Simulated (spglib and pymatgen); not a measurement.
## Tm2Fe12P7 in P-6

Space group P-6 (No. 174); a = 9.132 Å, b = 9.132 Å, c = 3.578 Å, α = 90.00°, β = 90.00°, γ = 120.00°

| atom | site | symmetry | x | y | z |
|---|---|---|---|---|---|
| Tm | 1a | -6.. | 0.0000 | 0.0000 | 0.0000 |
| Tm | 1f | -6.. | 0.6667 | 0.3333 | 0.5000 |
| Fe | 3j | m.. | 0.3789 | 0.2850 | 0.0000 |
| Fe | 3j | m.. | 0.1735 | 0.3933 | 0.0000 |
| Fe | 3k | m.. | 0.2945 | 0.0679 | 0.5000 |
| Fe | 3k | m.. | 0.1125 | 0.5679 | 0.5000 |
| P | 3j | m.. | 0.4520 | 0.0756 | 0.0000 |
| P | 3k | m.. | 0.1976 | 0.2600 | 0.5000 |
| P | 1c | -6.. | 0.3333 | 0.6667 | 0.0000 |

### Question
Can this crystal be polar, piezoelectric or chiral, and how many independent tensor components has it?

### Answer
* **Point group**: -6
* **Centre of inversion**: no
* **Chiral (Sohncke) group**: no
* **Spontaneous polarisation**: forbidden
* **Dielectric tensor**: 2 independent; non-zero ε11, ε22, ε33
* **Piezoelectric tensor**: 2 independent; non-zero d11, d12, d16, d21, d22, d26
* **Elastic tensor**: 5 independent; non-zero C11, C12, C13, C22, C23, C33, C44, C55, C66

(Cartesian frame: a along x, b in the xy plane; Voigt indices.)

The structure is the DFT-relaxed one (GGA, GGA+U or r2SCAN) of Materials Project entry mp-1190707. Analysis: spglib and pymatgen, 0.01 Å.
